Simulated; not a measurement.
Worked example: self-consistent single point of Br (Cm, 4 atoms in the cell) in the unnamed code.

Level of theory: PBE (plane waves, PAW; the unnamed code).

The change in words: lattice scaled by 0.98; kpoints.mp_grid.grid: 7 7 3 → 10 10 5. Reference geometry:
```
Br
1.0
    2.23328    -3.32499     0.00000
    2.23328     3.32499     0.00000
    0.00000     0.00000     8.69384
Br
4
Cartesian
  3.84571   0.00000   7.77882
  2.85413   0.00000   3.38190
  1.61243   0.00000   5.31194
  0.62085   0.00000   0.96502
```

Reference input (self-consistent single point, DFT, PBE, plane waves, default PAW files): basis.ecutwfc = 30.9 Ry; kpoints.mp_grid.grid = 7 7 3; hamiltonian.xc = pbe; hamiltonian.pseudopotentials = {kind: paw} (the program's default PAW files); scf.occupations.method = fermi_dirac; scf.occupations.width = 0.0015 Ry. This run's input differs from it in these lines:

Input for the unnamed code:
```diff
@@ -2,5 +2,5 @@
   lattice:
-    - [2.23328000, -3.32499500, 0.00000000]
-    - [2.23328000, 3.32499500, 0.00000000]
-    - [0.00000000, 0.00000000, 8.69384000]
+    - [2.18861400, -3.25849500, 0.00000000]
+    - [2.18861400, 3.25849500, 0.00000000]
+    - [0.00000000, 0.00000000, 8.51996300]
   atoms:
@@ -14,3 +14,3 @@
   mp_grid:
-    grid: [7, 7, 3]
+    grid: [10, 10, 5]
 hamiltonian:
```

Output, abridged:

```
SCF iter   1: F=—  HF=-11132.281763 eV  |F-HF|=—  |Δ(HF+E_count)|=         —  Δρ=1.30e-3  dr2=1.17e-3  ethr=1.77e-3  ⟨swp⟩=7.3  Hψ=15791  notcnv=0
all-band conjugate gradients solve this SCF's bands
preconditioner: auto → Resta (q_TF=auto, 2.136 Å⁻¹)
SCF iter   2: F=—  HF=-11132.283105 eV  |F-HF|=—  |Δ(HF+E_count)|=   1.34e-3  Δρ=6.89e-4  dr2=3.30e-4  ethr=4.17e-6  ⟨swp⟩=2.9  Hψ=6794  notcnv=0
   [... lines left out ...]
SCF iter   4: F=—  HF=-11132.283497 eV  |F-HF|=—  |Δ(HF+E_count)|=   3.15e-5  Δρ=4.67e-5  dr2=2.87e-6  ethr=7.34e-8  ⟨swp⟩=3.0  Hψ=5100  notcnv=0
iter 5 did not close the SCF: its close was put off for the readings that it lacked (scf_convergence_deferred on its scf_iter line)
SCF iter   5: F=-11132.283499 eV  HF=-11132.283499 eV  |F-HF|=9.58e-8  |Δ(HF+E_count)|=   1.85e-6  Δρ=8.12e-6  dr2=8.75e-8  ethr=1.03e-8  ⟨swp⟩=2.4  Hψ=4452  notcnv=0
SCF iter   6: F=-11132.283499 eV  HF=-11132.283499 eV  |F-HF|=1.49e-9  |Δ(HF+E_count)|=   1.14e-7  Δρ=1.91e-6  dr2=4.93e-9  ethr=3.13e-10  ⟨swp⟩=3.9  Hψ=11895  notcnv=0
SCF 1 converged in 6 iterations: F = -11132.283499 eV  dr2 = 4.93e-9
Free energy (F): -11132.283499 eV
Internal energy: -11132.283499 eV  (E = F + TS)
E sigma→0 (E₀):  -11132.283499 eV
Fermi energy:    3.739414 eV
--- Forces (eV/Å), atoms counted from 1 ---
  atom   1  Br    -1.18873252     0.00000000    -2.00328076
  atom   2  Br     0.79458609     0.00000000    -1.29409757
  atom   3  Br    -0.79326937     0.00000000     1.33188162
  atom   4  Br     1.18742334     0.00000000     1.96549768
--- Stress (GPa, compression-positive) ---
        4.721527       0.000000       1.063781
        0.000000       2.277612       0.000000
        1.063782       0.000000       9.068332
  P = ⅓ Tr σ = 5.3558 GPa (53.558 kbar)
  The stress holds the Pulay correction. Without it, at fixed plane waves, as pw.x and ABINIT print it: P = 5.3439 GPa
```

The run converged in 6 iterations. Against the reference run the free energy goes up by 47.6 meV/atom, the pressure goes from 2.81 to 5.36 GPa, the largest force goes from 1.473 to 2.329 eV/Å and the gap on the mesh goes from 1.887 to 2.033 eV. The full log also holds: “iter 5 did not close the SCF: its close was put off for the readings that it lacked (scf_convergence_deferred on its scf_iter line)”.

The starting cell has typed, rounded lattice constants, without a prior relaxation at this level. Its lattice was rescaled by up to half a per cent. One atom was moved a little off its site on purpose. For this run, on top of that: lattice scaled by 0.98. With a pressure of about 5 GPa the cell is away from its equilibrium volume at this level. Forces in this geometry exceed 1 eV/Å. The unnamed code's pressure includes its estimate of the finite-basis (Pulay) stress. Another mesh or the band path of this cell gives a smaller gap, so this value is not converged in the mesh.
